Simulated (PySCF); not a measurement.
Gas-phase reaction: 2 C₂H₆ + i-Si₄H₁₀ ⇌ 2 ethylsilane + Si₂H₆

Energies from PySCF, thermal terms from the rigid-rotor harmonic-oscillator model, ideal gas at 1 bar. † marks an energy on the PBE0/def2-TZVP geometry and frequencies; other levels use their own. MP2 freezes the core. 6-31G* has spherical d functions here. All species are closed-shell singlets. MP2 isn't extrapolated to the basis-set limit.

HF/6-31G* gives ΔH°(298 K) = 24 kJ.

Question: What do MP2/def2-TZVPP†, M06-2X/def2-TZVP†, HF/def2-TZVP† give?

Answer: MP2/def2-TZVPP†: 20 kJ; M06-2X/def2-TZVP†: 20 kJ; HF/def2-TZVP†: 10 kJ. For scale, ΔH°(298 K) is 24 kJ at this level, 17 kJ at ωB97M-V/def2-TZVP†, and runs from 10 to 47 kJ over the 17 levels computed († marks an energy on the PBE0/def2-TZVP geometry).
